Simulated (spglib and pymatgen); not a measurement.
```cif
data_Ca3F18Ti3
_chemical_formula_sum 'Ca3 Ti3 F18'
_space_group_name_H-M_alt 'R-3 :H'
_space_group_IT_number 148
_space_group_name_Hall '-R 3'
_cell_length_a 5.56994
_cell_length_b 5.56994
_cell_length_c 14.31292
_cell_angle_alpha 90.000
_cell_angle_beta 90.000
_cell_angle_gamma 120.000
loop_
_atom_site_label
_atom_site_type_symbol
_atom_site_symmetry_multiplicity
_atom_site_Wyckoff_symbol
_atom_site_fract_x
_atom_site_fract_y
_atom_site_fract_z
_atom_site_occupancy
Ca1 Ca 3 b 0.00000 0.00000 0.50000 1
Ti1 Ti 3 a 0.00000 0.00000 0.00000 1
F1 F 18 f 0.24085 0.29934 0.07574 1
```

Problem. Compute the powder pattern for Cu Kα1 radiation (λ = 1.54056 Å).

Solution. Simulated powder pattern, Cu Kα1, λ = 1.54056 Å (kinematic, ideal powder, no thermal factors, no anomalous dispersion; the 30 strongest lines at most, above 1 %, up to 2θ = 90°):

| 2θ (°) | d (Å) | I/Imax (%) | hkl |
|---|---|---|---|
| 18.58 | 4.771 | 1.8 | (0003) |
| 19.40 | 4.571 | 4.9 | (1 0 -1 1) |
| 22.21 | 4.000 | 100 | (0 1 -1 2) |
| 31.09 | 2.874 | 12 | (1 0 -1 4) |
| 32.11 | 2.785 | 4.7 | (1 1 -2 0) |
| 37.36 | 2.405 | 19 | (2 -1 -1 3)+(1 1 -2 3) |
| 45.31 | 2.000 | 22 | (0 2 -2 4) |
| 50.32 | 1.812 | 24 | (1 1 -2 6)+(2 -1 -1 6) |
| 50.42 | 1.809 | 3.5 | (3 -1 -2 1)+(2 1 -3 1) |
| 51.70 | 1.767 | 12 | (1 2 -3 2)+(3 -2 -1 2) |
| 54.67 | 1.677 | 1.9 | (0 1 -1 8) |
| 56.61 | 1.624 | 6.6 | (2 1 -3 4)+(3 -1 -2 4) |
| 57.25 | 1.608 | 7.1 | (3 0 -3 0) |
| 60.12 | 1.538 | 2.6 | (1 2 -3 5)+(3 -2 -1 5) |
| 64.83 | 1.437 | 6.1 | (2 0 -2 8) |
| 67.17 | 1.392 | 2.0 | (2 2 -4 0) |
| 67.80 | 1.381 | 2.0 | (2 -1 -1 9)+(1 1 -2 9) |
| 68.30 | 1.372 | 2.6 | (1 0 -1 10) |
| 70.58 | 1.333 | 1.3 | (0 3 -3 6)+(3 0 -3 6) |
| 70.66 | 1.332 | 2.2 | (4 -3 -1 1)+(1 3 -4 1) |
| 71.71 | 1.315 | 6.8 | (3 1 -4 2)+(4 -1 -3 2) |
| 74.20 | 1.277 | 3.0 | (3 -2 -1 8)+(1 2 -3 8) |
| 75.86 | 1.253 | 1.1 | (4 -3 -1 4)+(1 3 -4 4) |
| 78.92 | 1.212 | 1.1 | (3 1 -4 5)+(4 -1 -3 5) |
| 79.66 | 1.203 | 2.4 | (4 -2 -2 6)+(2 2 -4 6) |
| 80.45 | 1.193 | 1.4 | (0 0 0 12) |
| 80.74 | 1.189 | 1.7 | (0 4 -4 2) |
| 86.35 | 1.126 | 3.0 | (3 -1 -2 10)+(2 1 -3 10) |
| 86.95 | 1.120 | 1.0 | (4 -3 -1 7)+(1 3 -4 7) |
| 89.26 | 1.096 | 1.0 | (2 -1 -1 12)+(1 1 -2 12) |

Structure: Materials Project mp-1390902, relaxed with DFT. (spglib and pymatgen; tolerance 0.01 Å.)
